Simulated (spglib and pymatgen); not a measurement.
```cif
data_B4Rh24Ti8
_chemical_formula_sum 'Ti8 B4 Rh24'
_space_group_name_H-M_alt 'Fm-3m'
_space_group_IT_number 225
_space_group_name_Hall '-F 4 2 3'
_cell_length_a 7.84367
_cell_length_b 7.84367
_cell_length_c 7.84367
_cell_angle_alpha 90.000
_cell_angle_beta 90.000
_cell_angle_gamma 90.000
loop_
_atom_site_label
_atom_site_type_symbol
_atom_site_symmetry_multiplicity
_atom_site_Wyckoff_symbol
_atom_site_fract_x
_atom_site_fract_y
_atom_site_fract_z
_atom_site_occupancy
Ti1 Ti 8 c 0.25000 0.25000 0.25000 1
B1 B 4 b 0.50000 0.50000 0.50000 1
Rh1 Rh 24 e 0.00000 0.00000 0.24178 1
```

Task: Which lines does a powder of this crystal give with Cu Kα radiation (λ = 1.54184 Å)?

Result: Simulated powder pattern, Cu Kα, λ = 1.54184 Å (kinematic, ideal powder, no thermal factors, no anomalous dispersion; the 30 strongest lines at most, above 1 %, up to 2θ = 90°):

```
2θ (°)  I/Imax (%)          hkl
------  ----------  -----------
22.67           10        (200)
32.28          6.0        (220)
39.81          100        (222)
46.30           49        (400)
50.73          1.1        (331)
52.15          3.9        (420)
57.57          2.6        (422)
61.42          1.3  (511)+(333)
67.56           30        (440)
72.27          1.9  (442)+(600)
81.38           33        (622)
85.83           10        (444)
```

Structure: Materials Project mp-571126, relaxed with DFT. Worked out with spglib and pymatgen to 0.01 Å.
